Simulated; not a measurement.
A run for the program: R-B3LYP-D3(BJ)/def2-TZVP on C4H6 (SMILES C=CC=C).

Input for the program:
```yaml
crystal:
  periodic: [false, false, false]
  atoms:
    - {symbol: C, position_ang: [-1.82342324, -0.16644637, 0.03542038]}
    - {symbol: C, position_ang: [-0.56965884, -0.19016191, -0.40311986]}
    - {symbol: C, position_ang: [0.56971923, 0.19026032, 0.40351567]}
    - {symbol: C, position_ang: [1.82333478, 0.16636281, -0.03547600]}
    - {symbol: H, position_ang: [-2.65294852, -0.45506839, -0.58695149]}
    - {symbol: H, position_ang: [-2.06368798, 0.14490116, 1.03914585]}
    - {symbol: H, position_ang: [-0.35145076, -0.50638575, -1.41523188]}
    - {symbol: H, position_ang: [0.35182521, 0.50658727, 1.41565713]}
    - {symbol: H, position_ang: [2.65326578, 0.45494204, 0.58638387]}
    - {symbol: H, position_ang: [2.06302434, -0.14499116, -1.03934368]}
basis:
  gaussian:
    orbitals: def2-TZVP
hamiltonian:
  xc: b3lyp
  dispersion: d3bj
relax: {f_tol: 0.003, max_steps: 120}
scf: {lower_state_search: off}
```

Q: Give the final energy of this run.

A: -156.0686 hartree.

Q: How many basis functions does it have, and what does it roughly cost on one machine?

A: 160 functions; about 11 core-seconds (a rough figure).
